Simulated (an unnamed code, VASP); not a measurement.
**AlSn3: VASP beside the unnamed code**

Aim: how closely do two programs agree when they are given the same cell, functional and k mesh? The cell is generated by rule, not measured, and may not be a known phase. Of the first pair: The cell is taken from a series of runs on this material, whose earlier steps may have relaxed, scaled, displaced or heated it; both programs get it as it stands.

Main program and level: unnamed code; plane waves, with VASP 6.6.1 beside it; PBE with D4.

## 1. Starting point

It takes space group Pm-3m (No. 221, cubic). The conventional cell has a = 4.601 Å, b = 4.601 Å, c = 4.601 Å, α = 90.00°, β = 90.00°, γ = 90.00°. Nearest to Sn lie 4 Al at 3.25 Å and 8 Sn at 3.25 Å. Al has 12 Sn at 3.25 Å nearest. Farther neighbours are not listed.

## 2. The unnamed code: relaxation of cell and atoms, PBE with D4, pair 1

The unnamed code runs on its default PAW (the set named soft_2) files.

The relaxed volume is the usual yardstick between codes: in a stiff, nearly cubic crystal its relative difference is about their pressure difference at one cell divided by the bulk modulus.

Input file input.yaml:

```yaml
crystal:
  lattice:
    - [4.6006654409, 0.0, 0.0]
    - [0.0, 4.6006654409, 0.0]
    - [0.0, 0.0, 4.6006654409]
  atoms:
    - { symbol: Sn, position: [0.0, 0.5, 0.5] }
    - { symbol: Sn, position: [0.5, 0.0, 0.5] }
    - { symbol: Sn, position: [0.5, 0.5, 0.0] }
    - { symbol: Al, position: [0.0, 0.0, 0.0] }
kpoints:
  mp_grid: { grid: [8, 8, 8] }
hamiltonian:
  xc: pbe
  dispersion: d4
scf:
  occupations: { method: methfessel_paxton, width: 0.15 }
output:
  forces: true
  stress: true
  eigenvalues: true
relax:
  adjacent_minimum: "off"
  f_tol: 0.001
  max_steps: 60
  cell: { stress_tol: 0.01 }
```

Command:

```
dft run input.yaml --threads 8 --pin off --max-ram 14336MiB --backend cpu --events-out ev --progress --plain --runs-dir out
```

Numbers of over 12 decimals in the logs are rounded to 6 here.

What it wrote:

```text
Engine: dft, x86_64-unknown-linux-gnu
Pseudopotentials: kind: paw
Pseudopotential: Sn, paw, valence charge 14, recommended cutoff 420 eV (normal), Sn.paw
Pseudopotential: Al, paw, valence charge 3, recommended cutoff 420 eV (normal), Al.paw
Functional definition: PBE
  parameter kappa = 0.804
  parameter beta = 0.066725
  exchange = pbe_x(kappa = kappa, mu = beta*pi^2/3)
  correlation = pbe_c(beta = beta)
Crystal: 4 atoms, lattice volume = 97.378 Å³
Basis set: ecut = 420 eV, 1935 PW (Γ), exchange–correlation on 64×64×64 points (8 copies of the dense FFT grid, shifted against one another)
Bands: 27, of which v1, the nominal top of the filled ones, is band 23 counted from 1 (22 counted from 0)
Symmetry: 48 space group operations
Space group: Pm-3m (ITA 221), of the structure as read, at distance tolerance 4.6e-5 Å
k-points: 35 of 512
Non-local potential: Sn, projectors of the file, l = 0: 2, l = 1: 2, l = 2: 2, l = 3: 2
Non-local potential: Al, projectors of the file, l = 0: 2, l = 1: 2, l = 2: 1
PAW form: soft (Blöchl's): semilocal exchange-correlation on the pseudo side does not see the compensation charge
PAW one-centre angular grid: Sn, 590 points (default); XC on 64 Gauss nodes
PAW one-centre angular grid: Al, 110 points (default); XC on 64 Gauss nodes
Initial density: superposition of atomic densities (neutral atoms: chi_scale 0, normalization atom), corrected by the library's trained network
Initial wavefunctions: pseudopotential atomic-orbital guess
Functional: x = pbe(κ = 0.804, μ = 0.219515), c = pbe(β = 0.066725)
SCF iter   1: F=—  HF=-18611.072032 eV  |F-HF|=—  |Δ(HF+E_count)|=         —  Δρ=1.20e-3  dr2=1.49e-3  ethr=1.77e-3  ⟨swp⟩=6.5  Hψ=4240  notcnv=0
preconditioner: auto → Kerker (q_TF=auto, 2.399 Å⁻¹)  [metal: Δε(μ)=0.054 eV  Ē_g=18.024 eV  σ=0.150 eV  W_gap=0.30  n_scr=26 (ndim 8)  ℏωp=25.2 eV  f_vac=0.000  D(μ)=3.17/eV (n_scr^D=26)]
SCF iter   2: F=—  HF=-18611.069684 eV  |F-HF|=—  |Δ(HF+E_count)|=   2.35e-3  S|Δr|=    0.00e0  Δρ=5.59e-4  dr2=3.62e-4  ethr=3.31e-6  ⟨swp⟩=2.3  Hψ=2027  notcnv=0
SCF iter   3: F=—  HF=-18611.069634 eV  |F-HF|=—  |Δ(HF+E_count)|=   4.95e-5  S|Δr|=    0.00e0  Δρ=3.49e-4  dr2=1.56e-4  ethr=8.04e-7  ⟨swp⟩=2.0  Hψ=1723  notcnv=0
SCF iter   4: F=—  HF=-18611.069622 eV  |F-HF|=—  |Δ(HF+E_count)|=   1.23e-5  S|Δr|=    0.00e0  Δρ=1.11e-4  dr2=8.77e-6  ethr=3.48e-7  ⟨swp⟩=3.0  Hψ=1769  notcnv=0
SCF iter   5: F=—  HF=-18611.069681 eV  |F-HF|=—  |Δ(HF+E_count)|=   5.88e-5  S|Δr|=    0.00e0  Δρ=1.54e-5  dr2=3.38e-7  ethr=1.95e-8  ⟨swp⟩=2.0  Hψ=1711  notcnv=0
SCF iter   6: F=-18611.069681 eV  HF=-18611.069681 eV  |F-HF|=2.37e-8  |Δ(HF+E_count)|=   4.65e-8  S|Δr|=    0.00e0  Δρ=6.05e-6  dr2=2.60e-8  ethr=2.22e-10  ⟨swp⟩=6.9  Hψ=4417  notcnv=0
SCF 1 converged in 6 iterations: F = -18611.069681 eV  dr2 = 2.60e-8
  greatest PAW one-centre occupation: 0.991 electrons in one spin orbital (limit 2), on the Sn atom at site 1 (counted from 0), in its partial waves of l = 2
relax step   1: F+E_penalty+E_count = -18611.06968082 eV  Δ(F+E_penalty+E_count) = +0.000e0 eV  max|allowed force component| = 2.335e-28 eV/Å  Δτ_max = 0.0000 Å  P = -0.013 GPa  Ω = 97.378 Å³  (6 SCF iters, dr2 threshold 1.00e-7 eV, accepted)
[...]
relax step   2: F+E_penalty+E_count = -18611.06968910 eV  Δ(F+E_penalty+E_count) = -8.281e-6 eV  max|allowed force component| = 2.953e-29 eV/Å  Δτ_max = 0.0000 Å  P = +0.004 GPa  Ω = 97.347 Å³  energy of the carried Pulay correction = +7.447e-6 eV  (4 SCF iters, dr2 threshold 4.17e-10 eV, accepted)
[...]
relax step   3: F+E_penalty+E_count = -18611.06967542 eV  Δ(F+E_penalty+E_count) = +1.368e-5 eV  max|allowed force component| = 1.073e-29 eV/Å  Δτ_max = 0.0000 Å  P = +0.004 GPa  Ω = 97.347 Å³  stress off target by 4.44e-3 GPa  SCF on the basis re-selected at this cell (its energy is not comparable with the rows above)  (5 SCF iters)
basis re-selected at this cell: Δ(F+E_penalty+E_count) = +1.368e-5 eV, ΔP = -0.000 GPa vs the last step (what re-selecting the basis moved, of the pressure what is left beyond the Pulay correction that the steps carried, after the strain that the cell walked since its last selection, with what the two solves' SCF thresholds leave and, on support functions, any second-order correction that the steps lacked; it is no m [...]
SCF converged after 5 iterations
Stability not checked: this state was not tested for a lower state beside it, because cold or Methfessel-Paxton smearing, or corrected tetrahedra, fill the levels in a way that the test cannot read (fill_not_monotonic; see scf.lower_state_search)
Free energy (F): -18611.069675 eV
Harris-Foulkes:  -18611.069675 eV  (|F-HF|=0.00e0)
Internal energy: -18611.064764 eV  (E = F + TS)
E sigma→0 (E₀):  -18611.068447 eV
Entropy (-TS):   -0.004912 eV (-1.228 meV/atom)
Fermi energy:    10.535794 eV
--- Per-component energies (eV) ---
  E_band       = -237.712008
  E_kinetic    = 580.226531
  E_local      = -2828.289369  (includes V_loc(G=0)·N_el)
  E_nonlocal   = -86.874992
  E_hartree    = 1739.290547
  E_xc         = -1188.111403
  E_vxc        = -317.648972  (∫ρ·V_xc dr)
  E_paw        = -12872.661226  (= ΣΔE_a)
  E_vpaw       = -1063.706314  (= ΣTr[D̂ρ^β])
  E_aug_tail   = -0.000004  (compensation charges beyond the density's cutoff)
  E_ewald      = -3953.033365
  E_disp       = -1.611482  (pairwise vdW)
  E_smearing   = -0.004912  (= −TS)
  E_closure    = 0.000000  (closes the sum)
  Σ components = -18611.069675   (vs F -18611.069675, Δ=0.00e0)
--- Forces (eV/Å), atoms counted from 1 ---
  atom   1  Sn    -0.00000000     0.00000000    -0.00000000
  atom   2  Sn    -0.00000000    -0.00000000     0.00000000
  atom   3  Sn     0.00000000     0.00000000     0.00000000
  atom   4  Al     0.00000000    -0.00000000    -0.00000000
  max |Σ_I F_I| component: 1.60e-29 eV/Å
--- Stress (GPa, compression-positive) ---
        0.004442      -0.000000       0.000000
       -0.000000       0.004442      -0.000000
        0.000000      -0.000000       0.004442
  P = ⅓ Tr σ = 0.0044 GPa (0.044 kbar)
--- Band table (eV; the first three rows and the last of 35) ---
  k-point 0: bands = [... 19 lower, 6.9579, 6.9579, 8.0426, 13.1270, 13.1270, 13.1270, 13.4029, 13.4029]
  k-point 1: bands = [... 19 lower, 7.0834, 7.3699, 8.9920, 12.4572, 12.4966, 12.4966, 12.8234, 13.4186]
  k-point 2: bands = [... 19 lower, 7.4544, 7.6465, 10.8817, 11.2527, 11.2527, 11.3902, 11.8474, 13.7733]
  k-point 34: bands = [... 19 lower, 5.9845, 5.9845, 5.9845, 6.3840, 17.1368, 17.1368, 17.4485, 17.4485]
--- Relaxed structure (2 steps of the walk, 2 accepted, 1 SCFs on fresh bases) ---
  F+E_penalty+E_count = -18611.06967542 eV   max|allowed force component| = 1.073e-29 eV/Å   (the final SCF, on the basis selected at the relaxed cell)
  cell:  # Å, volume = 97.3471 Å³
    - [4.600175, 0, 0.0]
    - [0, 4.600175, 0]
    - [0.0, 0, 4.600175]
  atoms:
    - { symbol: Sn, position: [0, 0.5, 0.5] }
    - { symbol: Sn, position: [0.5, 0, 0.5] }
    - { symbol: Sn, position: [0.5, 0.5, 0] }
    - { symbol: Al, position: [0, 0, 0] }
```

It took 0.95 s on 8 threads of AMD EPYC 9R45 (Zen 5), shared host; peak memory 0.57 GiB.

## 3. VASP: relaxation of cell and atoms, PBE with D4, pair 1

The same cell, functional, mesh and smearing now go to VASP, with its own data sets.

Lines of VASP's logs that name or quote its potential files are left out.

Input file INCAR:

```
SYSTEM = AlSn3
PREC = Accurate
ENCUT = 500
EDIFF = 1E-07
NELM = 120
ISMEAR = 1
SIGMA = 0.15
LREAL = .FALSE.
ALGO = Normal
GGA = PE
IVDW = 13
NBANDS = 28
LORBIT = 11
LWAVE = .FALSE.
LCHARG = .FALSE.
ISIF = 3
IBRION = 2
NSW = 80
EDIFFG = -0.005
LASPH = .TRUE.
GGA_COMPAT = .FALSE.
NELMIN = 4
KPAR = 2
```

Input file POSCAR:

```
AlSn3
1.0
    4.6006650000      0.0000000000      0.0000000000
    0.0000000000      4.6006650000      0.0000000000
    0.0000000000      0.0000000000      4.6006650000
Sn Al
3 1
Direct
    0.0000000000      0.5000001087      0.5000001087
    0.5000001087      0.0000000000      0.5000001087
    0.5000001087      0.5000001087      0.0000000000
    0.0000000000      0.0000000000      0.0000000000
```

Input file KPOINTS:

```
Automatic mesh
0
Gamma
8 8 8
0 0 0
```

The projector-augmented-wave data sets are Sn_d and Al (PBE family, release 64).

Command:

```
mpirun -np 2 vasp_std
```

What it wrote:

```text
[banner, memory and clock lines left out]
running    2 mpi-ranks, on    1 nodes
 distrk:  each k-point on    1 cores,    2 groups
 distr:  one band on    1 cores,    1 groups

 POSCAR found type information on POSCAR SnAl
 POSCAR found :  2 types and       4 ions
 LDA part: xc-table for (Slater+PW92), standard interpolation
 POSCAR, INCAR and KPOINTS ok, starting setup
 FFT: planning ... GRIDC
 FFT: planning ... GRID_SOFT
 FFT: planning ... GRID
 WAVECAR not read
 entering main loop
       N       E                     dE             d eps       ncg     rms          rms(c)
DAV:   1     0.391391070820E+03    0.39139E+03   -0.21935E+04  1968   0.229E+03
DAV:   2     0.319641420742E+02   -0.35943E+03   -0.35399E+03  1976   0.532E+02
DAV:   3    -0.127507119541E+02   -0.44715E+02   -0.43534E+02  2240   0.174E+02
DAV:   4    -0.146102092955E+02   -0.18595E+01   -0.18487E+01  2316   0.381E+01
DAV:   5    -0.146735756954E+02   -0.63366E-01   -0.63357E-01  2808   0.677E+00    0.283E+00
DAV:   6    -0.146238689629E+02    0.49707E-01   -0.70709E-02  2508   0.322E+00    0.157E+00
DAV:   7    -0.146043986480E+02    0.19470E-01   -0.38449E-02  2452   0.221E+00    0.205E-01
DAV:   8    -0.146036226910E+02    0.77596E-03   -0.26651E-03  2292   0.630E-01    0.717E-02
DAV:   9    -0.146036182670E+02    0.44240E-05   -0.19224E-04  2772   0.153E-01    0.145E-02
DAV:  10    -0.146036160911E+02    0.21759E-05   -0.13499E-05  2516   0.438E-02    0.740E-03
DAV:  11    -0.146036157695E+02    0.32157E-06   -0.12050E-06  2212   0.741E-03    0.129E-03
DAV:  12    -0.146036152409E+02    0.52860E-06   -0.30947E-07  1776   0.766E-03    0.900E-04
DAV:  13    -0.146036152369E+02    0.40691E-08   -0.31919E-08  1276   0.160E-03
   1 F= -.16213888E+02 E0= -.16212274E+02  d E =-.162139E+02
 curvature:   0.00 expect dE= 0.000E+00 dE for cont linesearch  0.000E+00
 trial: gam= 0.00000 g(F)=  0.000E+00 g(S)=  0.548E-04 ort = 0.000E+00 (trialstep = 0.100E+01)
 search vector abs. value=  0.548E-04
 bond charge predicted
       N       E                     dE             d eps       ncg     rms          rms(c)
DAV:   1    -0.146023670784E+02    0.12482E-02   -0.20422E-02  2488   0.200E+00    0.161E-01
DAV:   2    -0.146016362424E+02    0.73084E-03   -0.13171E-03  2468   0.513E-01    0.714E-02
DAV:   3    -0.146014774209E+02    0.15882E-03   -0.51180E-04  2568   0.305E-01    0.101E-02
DAV:   4    -0.146014754078E+02    0.20131E-05   -0.17229E-05  2364   0.397E-02    0.390E-03
DAV:   5    -0.146014760307E+02   -0.62293E-06   -0.11861E-06  2588   0.837E-03    0.145E-03
DAV:   6    -0.146014768489E+02   -0.81816E-06   -0.40587E-07  1712   0.832E-03    0.564E-04
DAV:   7    -0.146014771389E+02   -0.29003E-06   -0.30559E-08  1152   0.193E-03    0.149E-04
DAV:   8    -0.146014770414E+02    0.97485E-07   -0.81727E-09  1128   0.135E-03
   2 F= -.16213910E+02 E0= -.16212256E+02  d E =-.220822E-04
 trial-energy change:   -0.000022  1 .order   -0.000022   -0.000055    0.000011
 step:   0.8377(harm=  0.8377)  dis= 0.00000  next Energy=   -16.213911 (dE=-0.229E-04)
 reached required accuracy - stopping structural energy minimisation
```

OUTCAR, selected parts (step 3):

```text
ion  position               nearest neighbor table
   1  0.000  0.500  0.500-   2 3.25   3 3.25   4 3.25   3 3.25   2 3.25   3 3.25   4 3.25   2 3.25
                             4 3.25   2 3.25   3 3.25   4 3.25
   2  0.500  0.000  0.500-   1 3.25   3 3.25   4 3.25   3 3.25   1 3.25   3 3.25   4 3.25   1 3.25
                             4 3.25   3 3.25   1 3.25   4 3.25
   3  0.500  0.500  0.000-   1 3.25   2 3.25   4 3.25   2 3.25   1 3.25   2 3.25   4 3.25   1 3.25
                             4 3.25   2 3.25   1 3.25   4 3.25
   4  0.000  0.000  0.000-   1 3.25   2 3.25   3 3.25   3 3.25   1 3.25   2 3.25   2 3.25   3 3.25
                             1 3.25   2 3.25   1 3.25   3 3.25

  LATTYP: Found a simple cubic cell.
 ALAT       =     4.6006650000

 Subroutine GETGRP returns: Found 48 space group operations
 (whereof 48 operations were pure point group operations)

The static configuration has the point symmetry O_h .

 Found     35 irreducible k-points:

   k-points           NKPTS =     35   k-points in BZ     NKDIM =     35   number of bands    NBANDS=     28

   dimension x,y,z NGX =    36 NGY =   36 NGZ =   36
   dimension x,y,z NGXF=    72 NGYF=   72 NGZF=   72

   ENCUT  =  500.0 eV  36.75 Ry    6.06 a.u.   8.39  8.39  8.39*2*pi/ulx,y,z

   NELECT =      45.0000    total number of electrons

 k-points in reciprocal lattice and weights: Automatic mesh
   0.00000000  0.00000000  0.00000000       0.002
   0.12500000  0.00000000  0.00000000       0.012
   0.25000000  0.00000000  0.00000000       0.012
   0.37500000  0.00000000  0.00000000       0.012
   0.50000000  0.00000000  0.00000000       0.006
   0.12500000  0.12500000  0.00000000       0.023
   0.25000000  0.12500000  0.00000000       0.047
   0.37500000  0.12500000  0.00000000       0.047
   0.50000000  0.12500000  0.00000000       0.023
[...]
0.50000000  0.50000000  0.37500000       0.012
   0.50000000  0.50000000  0.50000000       0.002

 average (electrostatic) potential at core
       1 -98.8483       2 -98.8483       3 -98.8483       4 -72.7656

 E-fermi :   8.2416

 k-point     1 :       0.0000    0.0000    0.0000
  band No.  band energies     occupation
    ...
     18       3.6483      2.00000
     19       4.6591      2.00000
     20       4.6591      2.00000
     21       4.6591      2.00000
     22       5.7489      2.00000
     23      10.8338     -0.00000
     24      10.8338     -0.00000
     25      10.8338     -0.00000
     26      11.1083     -0.00000
     27      11.1083     -0.00000
    ...

 k-point     2 :       0.1250    0.0000    0.0000
  band No.  band energies     occupation
    ...
     18       3.7125      2.00000
     19       4.7847      2.00000
     20       4.7847      2.00000
     21       5.0754      2.00000
     22       6.6979      2.00000
     23      10.1642     -0.00000
     24      10.2031     -0.00000
     25      10.2031     -0.00000
     26      10.5289     -0.00000
     27      11.1247     -0.00000
    ...

 k-point     3 :       0.2500    0.0000    0.0000
  band No.  band energies     occupation
    ...
     17       1.1497      2.00000
     18       3.8848      2.00000
     19       5.1562      2.00000
     20       5.1562      2.00000
     21       5.3529      2.00000
     22       8.5893     -0.00502
     23       8.9583     -0.00000
     24       8.9583     -0.00000
     25       9.0967     -0.00000
     26       9.5525     -0.00000
    ...

  DFT-D4 for vdW energy calculation

  Edisp (eV):   -1.61243

  Total       0.00754     0.00754     0.00754     0.00000     0.00000     0.00000
  in kB       0.12415     0.12415     0.12415     0.00000     0.00000     0.00000
  external pressure =        0.12 kB  Pullay stress =        0.00 kB

  energy-cutoff  :      500.00
  volume of cell :       97.24
      direct lattice vectors                 reciprocal lattice vectors
     4.598506262 -0.000000000  0.000000000     0.217461920 -0.000000000  0.000000000
     0.000000000  4.598506262  0.000000000     0.000000000  0.217461920  0.000000000
    -0.000000000 -0.000000000  4.598506262    -0.000000000 -0.000000000  0.217461920

 POSITION                                       TOTAL-FORCE (eV/Angst)
 -----------------------------------------------------------------------------------
     -0.00000      2.29925      2.29925         0.000000      0.000000      0.000000
      2.29925     -0.00000      2.29925         0.000000      0.000000      0.000000
      2.29925      2.29925      0.00000        -0.000000     -0.000000      0.000000
      0.00000      0.00000      0.00000        -0.000000     -0.000000      0.000000
 -----------------------------------------------------------------------------------
    total drift:                               -0.000571     -0.000571     -0.000571

  FREE ENERGIE OF THE ION-ELECTRON SYSTEM (eV)
  ---------------------------------------------------
  free  energy   TOTEN  =       -16.2139104474 eV

  energy  without entropy=      -16.2089465229  energy(sigma->0) =      -16.21225581

 reached required accuracy - stopping structural energy minimisation

 total charge
# of ion       s       p       d       tot
------------------------------------------
    1        1.280   0.934   9.991  12.205
    2        1.280   0.934   9.991  12.205
    3        1.280   0.934   9.991  12.205
    4        0.505   0.228   0.000   0.733
--------------------------------------------------
tot          4.346   3.031  29.972  37.350

[... 3 further parts left out ...]
```

Dispersion corrections of this kind ignore metallic screening and tend to overbind metals.

## 4. Differences

Known differences besides the potentials themselves: the cutoff is 420 eV in the unnamed code and 500 eV in VASP; the unnamed code adds a Pulay correction to the stress that steers its cell, VASP none. Total energies have different zeros and are not compared.

Both answers:

```tsv
quantity	unnamed code	VASP	difference
volume (Å³)	97.35	97.24	+0.11 %
edge a after relaxation, in the typed setting (Å)	4.600	4.598	+0.04 %
```

## 5. The unnamed code: relaxation of cell and atoms, PBE with D4, pair 2

The relaxed volume is the usual yardstick between codes: in a stiff, nearly cubic crystal its relative difference is about their pressure difference at one cell divided by the bulk modulus. Its start cell is another than that of the pair before, and may be another structure of the material.

The two relaxations start from unlike cells of this crystal, so only their ends are compared.

Input file input.yaml:

```yaml
crystal:
  lattice:
    - [3.74565, 0.0, 0.0]
    - [0.0, 3.74565, 0.0]
    - [0.0, 0.0, 3.74565]
  atoms:
    - { symbol: Sn, position: [0.0, 0.5, 0.5] }
    - { symbol: Sn, position: [0.5, 0.0, 0.5] }
    - { symbol: Sn, position: [0.5, 0.5, 0.0] }
    - { symbol: Al, position: [0.0, 0.0, 0.0] }
kpoints:
  mp_grid: { grid: [6, 6, 6] }
hamiltonian:
  xc: pbe
  dispersion: d4
scf:
  occupations: { method: gaussian, width: 0.1 }
output:
  forces: true
  stress: true
  eigenvalues: true
relax:
  adjacent_minimum: "off"
  f_tol: 0.05
  max_steps: 80
  cell: { stress_tol: 0.5 }
```

Command:

```
dft run input.yaml --threads 8 --pin off --max-ram 14336MiB --backend cpu --events-out ev --progress --plain --runs-dir out
```

What it wrote:

```text
[...]
Crystal: 4 atoms, lattice volume = 52.551 Å³
Basis set: ecut = 420 eV, 1021 PW (Γ), exchange–correlation on 54×54×54 points (8 copies of the dense FFT grid, shifted against one another)
Bands: 27, of which v1, the nominal top of the filled ones, is band 23 counted from 1 (22 counted from 0)
Symmetry: 48 space group operations
[...]
k-points: 20 of 216
[...]
k-point 19: bands = [... 19 lower, 5.9507, 5.9507, 5.9507, 6.3580, 17.0356, 17.0356, 17.3548, 17.3548]
--- Relaxed structure (8 steps of the walk, 8 accepted, 2 SCFs on fresh bases) ---
[...]
cell:  # Å, volume = 97.7588 Å³
    - [4.606651, 0, 0]
    - [0, 4.606651, 0]
    - [0, 0, 4.606651]
  atoms:
    - { symbol: Sn, position: [0, 0.5, 0.5] }
    - { symbol: Sn, position: [0.5, 0, 0.5] }
    - { symbol: Sn, position: [0.5, 0.5, 0] }
    - { symbol: Al, position: [0, 0, 0] }
[key lines of the parts left out:]
SCF converged after 4 iterations
Free energy (F): -18611.042274 eV
Fermi energy:    10.554457 eV
P = ⅓ Tr σ = 0.0868 GPa (0.868 kbar)
```

It took 2 s on 8 threads of AMD EPYC 9R45 (Zen 5), shared host; peak memory 0.56 GiB.

(Part 1 of 2 ends here.)

[Lines on the potential files, build, host, timing and source positions are cut from VASP's logs without a mark.]

[Logs are printed without paths, hosts, clocks, repeated set-up lines and the standing remarks that a program may print on its own settings, such as how far it seeks lower states.]

[Hosts, paths, dates, database ids (printed as entryN), source tags and the programs' standing remarks are cut or masked in the printed files.]

[VASP runs that did not converge can be left out without a line of their own.]
